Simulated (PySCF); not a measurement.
Gas-phase reaction: 2 Si + O2 = Si2O2

Method: PySCF energies (xtb for GFN2) plus ideal-gas RRHO corrections (1 bar). † marks an energy on the PBE0/def2-TZVP geometry and frequencies; other levels use their own. Open shells (unrestricted): Si (multiplicity 3, electronic degeneracy 9), O2 (multiplicity 3); the rest are closed-shell singlets. GFN2 has no spin-polarisation term. Spin-orbit splitting is ignored; it lowers the true energy and changes the entropy of Si. B3LYP is the form with VWN-RPA correlation. Si2O2: computed as isolated molecules; such fragments, hydroxides, amides, oligomers or adducts are transient or little studied in the gas. The harmonic model lacks anharmonicity and excited electronic states, which grow with temperature; levels with a mode under 35 cm⁻¹ are left out.

ΔH° and ΔS° at 298 K: B3LYP/def2-TZVP† -1256 kJ, -272 J/K; GFN2-xTB -1597 kJ, -267 J/K; HF/def2-TZVP† -1037 kJ, -272 J/K; PBE/def2-SVP -1187 kJ, -268 J/K.

Task: With the heat capacities included, give log10 K (1 bar) at 500, 800, 1200, 1800, 2000 K from B3LYP/def2-TZVP†, GFN2-xTB, HF/def2-TZVP†, PBE/def2-SVP.

Result: 
```csv
T (K),B3LYP/def2-TZVP†,GFN2-xTB,HF/def2-TZVP†,PBE/def2-SVP
500,117.0,152.9,94.1,110.0
800,67.7,90.3,53.5,63.5
1200,40.4,55.6,30.9,37.7
1800,22.2,32.4,15.8,20.5
2000,18.6,27.8,12.8,17.0
```
